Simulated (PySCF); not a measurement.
Gas-phase reaction: 2 CHCl + 3 CH3 → CHCl2 + 2 C2H5

Computed with PySCF and rigid-rotor harmonic-oscillator thermochemistry at 1 bar. † marks an energy on the PBE0/def2-TZVP geometry and frequencies; other levels use their own. CCSD(T) freezes the core. 6-31G* has spherical d functions here. Open shells (unrestricted): CH3 (multiplicity 2), CHCl2 (multiplicity 2), C2H5 (multiplicity 2); the rest are closed-shell singlets. B3LYP is the form with VWN-RPA correlation. CHCl2: computed as isolated molecules; such fragments, hydroxides, amides, oligomers or adducts are transient or little studied in the gas. CCSD(T) isn't extrapolated to the basis-set limit. Warning, large T1 diagnostic: CHCl (CCSD(T)/def2-SVP†).

r2SCAN/def2-TZVP† gives ΔH°(298 K) = -784 kJ.

What do CCSD(T)/def2-SVP†, B3LYP/6-31G*, PBE0/def2-SVP† give?

CCSD(T)/def2-SVP†: -759 kJ; B3LYP/6-31G*: -780 kJ; PBE0/def2-SVP†: -844 kJ. For scale, ΔH°(298 K) is -784 kJ at this level, -756 kJ at ωB97M-V/def2-TZVP†, and runs from -919 to -650 kJ over the 20 levels computed.
